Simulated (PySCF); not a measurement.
Gas-phase reaction: 3 CO₂ + 3 C₄H₁₀ (isobutane) = 4 C₃H₆ (cyclic) + 3 HCOOH

Computed with PySCF and rigid-rotor harmonic-oscillator thermochemistry at 1 bar. The comparison is the NASA 1993 polynomial table, which mixes measured and estimated data. † marks an energy on the PBE0/def2-TZVP geometry and frequencies. MP2 freezes the core. All species are closed-shell singlets. MP2 isn't extrapolated to the basis-set limit.

```tsv
level	ΔH°(298 K), kJ
table	663.0
BLYP/def2-TZVP†	668.2
HF/def2-TZVP†	(withheld)
MP2/def2-SVP†	749.4
MP2/def2-TZVPP†	(withheld)
PBE0/def2-SVP†	(withheld)
r2SCAN/def2-TZVP†	672.8
```

Question: What belongs in the gaps?

Answer: 
- HF/def2-TZVP†, ΔH°(298 K), kJ: 685.1
- MP2/def2-TZVPP†, ΔH°(298 K), kJ: 694.0
- PBE0/def2-SVP†, ΔH°(298 K), kJ: 631.5
